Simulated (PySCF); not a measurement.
Gas-phase reaction: 2 InF + 6 H = 2 InH₃ + F₂

Method: PySCF energies plus ideal-gas RRHO corrections (1 bar). † marks an energy on the PBE0/def2-TZVP geometry and frequencies; other levels use their own. MP2 freezes the core. Open shells (unrestricted): H (multiplicity 2); the rest are closed-shell singlets. In: scalar-relativistic def2 core potential, no spin-orbit coupling. InH₃: computed as isolated molecules; such fragments, hydroxides, amides, oligomers or adducts are transient or little studied in the gas. MP2 isn't extrapolated to the basis-set limit.

| level | ΔH°(298 K), kJ |
|---|---|
| MP2/def2-SVP† | -371 |
| PBE/def2-SVP | -455 |
| PBE/def2-TZVP† | -433 |
| PBE0/def2-QZVP† | ? |
| PBE0/def2-TZVP | ? |
| r2SCAN/def2-TZVP† | ? |

Q: Complete the blanks.

A: 
- PBE0/def2-QZVP†, ΔH°(298 K), kJ: -443
- PBE0/def2-TZVP, ΔH°(298 K), kJ: -448
- r2SCAN/def2-TZVP†, ΔH°(298 K), kJ: -472
